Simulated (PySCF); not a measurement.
Gas-phase reaction: 3 SiHF₂ + 4 SiH₃F → Si₂H₅ + 5 SiH₂F₂

Computed with PySCF and rigid-rotor harmonic-oscillator thermochemistry at 1 bar. † marks an energy on the PBE0/def2-TZVP geometry and frequencies; other levels use their own. CCSD(T) freezes the core. 6-31G* has spherical d functions here. Open shells (unrestricted): SiHF₂ (multiplicity 2), Si₂H₅ (multiplicity 2); the rest are closed-shell singlets. B3LYP is the form with VWN-RPA correlation. SiHF₂, Si₂H₅: computed as isolated molecules; such fragments, hydroxides, amides, oligomers or adducts are transient or little studied in the gas. CCSD(T) isn't extrapolated to the basis-set limit; its ΔH°(298 K) is -443.1 kJ in def2-SVP and -450.2 kJ in def2-TZVPP. The harmonic model lacks anharmonicity and excited electronic states, which grow with temperature; levels with a mode under 35 cm⁻¹ are left out. Internal rotation in Si₂H₅ is treated as a harmonic vibration of one conformer, which makes the entropy rough.

ΔH° and ΔS° at 298 K: B3LYP/def2-TZVP† -406 kJ, -166 J/K; CCSD(T)/def2-TZVPP† -450 kJ, -166 J/K; HF/6-31G* -391 kJ, -169 J/K; M06-2X/def2-TZVP† -428 kJ, -166 J/K.

### Question
With the heat capacities included, give log10 K (1 bar) at 1000, 1200, 1600, 1800, 2000 K from B3LYP/def2-TZVP†, CCSD(T)/def2-TZVPP†, HF/6-31G*, M06-2X/def2-TZVP†.

### Answer
| T (K) | B3LYP/def2-TZVP† | CCSD(T)/def2-TZVPP† | HF/6-31G* | M06-2X/def2-TZVP† |
|---|---|---|---|---|
| 1000 | 12.8 | 15.2 | 11.9 | 14.0 |
| 1200 | 9.4 | 11.3 | 8.6 | 10.4 |
| 1600 | 5.1 | 6.6 | 4.5 | 5.9 |
| 1800 | 3.7 | 5.0 | 3.1 | 4.4 |
| 2000 | 2.6 | 3.8 | 2.1 | 3.2 |
